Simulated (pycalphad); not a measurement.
CALPHAD calculation (pycalphad, COST 507 light-alloy database (1999)), 1 atm. These are 1990s assessments: newer ones move some temperatures and phases. Amounts are mole fractions of atoms.

Question: Give the equilibrium state of Al-48.7Cr (at.%) at 1575 K.

Answer: bcc, fraction 0.586, with 55.9 Cr at.%; AL8CR5_H, fraction 0.414, with 38.5 Cr at.%.

Question: Give the equilibrium state of Al-48.7Cr (at.%) at 1125 K.

Answer: AL8CR5_L, fraction 0.637, with 38.5 Cr at.%; ALCR2, fraction 0.363, with 66.7 Cr at.%.

Database names, with the compositions (at.%) that they take in these runs: AL8CR5_H: Al 62 Cr 38; AL8CR5_L: Al 62 Cr 38; ALCR2: Cr 67 Al 33.
